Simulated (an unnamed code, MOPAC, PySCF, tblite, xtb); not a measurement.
Scan of H2Na, doublet: collinear Na-H-H surface. Scanned: Na-H distance and H-H distance.

Computed with: GFN2-xTB, 300 K electronic temperature (tblite); UHF/def2-SVP (PySCF); FCI/def2-TZVP = unnamed code with full CI/def2-TZVP, frozen core; UHF/def2-TZVP (unnamed code); MP2/def2-TZVP = unnamed code with MP2 on UHF/def2-TZVP, frozen core; CCSD/def2-TZVP = CCSD on UHF/def2-TZVP, frozen core (unnamed code); CCSD(T)/def2-TZVP = CCSD(T) on UHF/def2-TZVP, frozen core in the unnamed code; UKS-BLYP/def2-TZVP = unrestricted BLYP/def2-TZVP in the unnamed code; UKS-PBE0/def2-TZVP = unrestricted PBE0/def2-TZVP (unnamed code); UKS-PBE/def2-TZVP = unnamed code with unrestricted PBE/def2-TZVP; PM7, unrestricted, heats of formation (MOPAC); PM6, unrestricted, heats of formation (MOPAC); GFN1-xTB (xtb); UKS-B3LYP/6-31G* = PySCF with unrestricted B3LYP/6-31G*, spherical d; UKS-M06-2X/6-31G* = unrestricted M06-2X/6-31G*, spherical d (PySCF 2.14.0); UKS-BP86/6-31G* = unrestricted BP86/6-31G*, spherical d in PySCF; UMP2/6-31G* = unrestricted MP2 (frozen core)/6-31G*, spherical d (PySCF 2.14.0).

Energies in kJ/mol at chosen points (x: Na-H distance (Å); y: H-H distance (Å)), relative to x = 5.48, y = 0.75:

```json
[
 {"method": "GFN2-xTB", "(2.41, 2.15)": "100.7", "(2.84, 1.36)": "55.5", "(5.48, 1.18)": "94.5", "(2.84, 1.09)": "23.6", "(5.48, 0.67)": "18.0", "(1.61, 1.36)": "42.8", "(4.13, 1.01)": "30.9"},
 {"method": "UHF", "(2.41, 2.15)": "290.6", "(2.84, 1.36)": "239.1", "(5.48, 1.18)": "167.7", "(2.84, 1.09)": "128.1", "(5.48, 0.67)": "13.1", "(1.61, 1.36)": "291.2", "(4.13, 1.01)": "81.4"},
 {"method": "FCI/def2-TZVP", "(2.41, 2.15)": "303.8", "(2.84, 1.36)": "223.2", "(5.48, 1.18)": "150.0", "(2.84, 1.09)": "114.0", "(5.48, 0.67)": "10.8", "(1.61, 1.36)": "274.6", "(4.13, 1.01)": "74.9"},
 {"method": "UHF/def2-TZVP", "(2.41, 2.15)": "296.2", "(2.84, 1.36)": "245.2", "(5.48, 1.18)": "173.9", "(2.84, 1.09)": "133.2", "(5.48, 0.67)": "8.8", "(1.61, 1.36)": "294.2", "(4.13, 1.01)": "86.7"},
 {"method": "MP2/def2-TZVP", "(2.41, 2.15)": "324.6", "(2.84, 1.36)": "268.4", "(5.48, 1.18)": "165.8", "(2.84, 1.09)": "125.7", "(5.48, 0.67)": "9.5", "(1.61, 1.36)": "295.3", "(4.13, 1.01)": "82.4"},
 {"method": "CCSD/def2-TZVP", "(2.41, 2.15)": "305.0", "(2.84, 1.36)": "224.3", "(5.48, 1.18)": "150.0", "(2.84, 1.09)": "114.3", "(5.48, 0.67)": "10.8", "(1.61, 1.36)": "276.4", "(4.13, 1.01)": "74.9"},
 {"method": "CCSD(T)/def2-TZVP", "(2.41, 2.15)": "304.4", "(2.84, 1.36)": "223.6", "(5.48, 1.18)": "150.0", "(2.84, 1.09)": "114.1", "(5.48, 0.67)": "10.8", "(1.61, 1.36)": "275.0", "(4.13, 1.01)": "74.9"},
 {"method": "UKS-BLYP/def2-TZVP", "(2.41, 2.15)": "282.9", "(2.84, 1.36)": "192.9", "(5.48, 1.18)": "145.1", "(2.84, 1.09)": "97.3", "(5.48, 0.67)": "12.2", "(1.61, 1.36)": "218.2", "(4.13, 1.01)": "69.5"},
 {"method": "UKS-PBE0/def2-TZVP", "(2.41, 2.15)": "294.6", "(2.84, 1.36)": "211.5", "(5.48, 1.18)": "153.2", "(2.84, 1.09)": "105.1", "(5.48, 0.67)": "11.9", "(1.61, 1.36)": "237.5", "(4.13, 1.01)": "73.1"},
 {"method": "UKS-PBE/def2-TZVP", "(2.41, 2.15)": "283.2", "(2.84, 1.36)": "190.5", "(5.48, 1.18)": "142.8", "(2.84, 1.09)": "93.6", "(5.48, 0.67)": "13.4", "(1.61, 1.36)": "218.1", "(4.13, 1.01)": "66.7"},
 {"method": "PM7", "(2.41, 2.15)": "600.5", "(2.84, 1.36)": "398.4", "(5.48, 1.18)": "248.6", "(2.84, 1.09)": "185.2", "(5.48, 0.67)": "25.9", "(1.61, 1.36)": "383.0", "(4.13, 1.01)": "114.5"},
 {"method": "PM6", "(2.41, 2.15)": "513.4", "(2.84, 1.36)": "377.6", "(5.48, 1.18)": "234.7", "(2.84, 1.09)": "182.7", "(5.48, 0.67)": "25.4", "(1.61, 1.36)": "310.9", "(4.13, 1.01)": "109.8"},
 {"method": "GFN1-xTB", "(2.41, 2.15)": "-3.1", "(2.84, 1.36)": "51.5", "(5.48, 1.18)": "128.0", "(2.84, 1.09)": "43.1", "(5.48, 0.67)": "24.7", "(1.61, 1.36)": "1.2", "(4.13, 1.01)": "53.5"},
 {"method": "UKS-B3LYP/6-31G*", "(2.41, 2.15)": "295.5", "(2.84, 1.36)": "209.1", "(5.48, 1.18)": "153.7", "(2.84, 1.09)": "105.5", "(5.48, 0.67)": "11.0", "(1.61, 1.36)": "233.6", "(4.13, 1.01)": "74.4"},
 {"method": "UKS-M06-2X/6-31G*", "(2.41, 2.15)": "305.1", "(2.84, 1.36)": "227.7", "(5.48, 1.18)": "161.6", "(2.84, 1.09)": "114.2", "(5.48, 0.67)": "9.3", "(1.61, 1.36)": "250.5", "(4.13, 1.01)": "81.5"},
 {"method": "UKS-BP86/6-31G*", "(2.41, 2.15)": "289.0", "(2.84, 1.36)": "190.0", "(5.48, 1.18)": "142.3", "(2.84, 1.09)": "93.9", "(5.48, 0.67)": "13.2", "(1.61, 1.36)": "221.1", "(4.13, 1.01)": "67.2"},
 {"method": "UMP2/6-31G*", "(2.41, 2.15)": "312.0", "(2.84, 1.36)": "255.0", "(5.48, 1.18)": "160.5", "(2.84, 1.09)": "122.4", "(5.48, 0.67)": "9.5", "(1.61, 1.36)": "295.4", "(4.13, 1.01)": "80.4"}
]
```
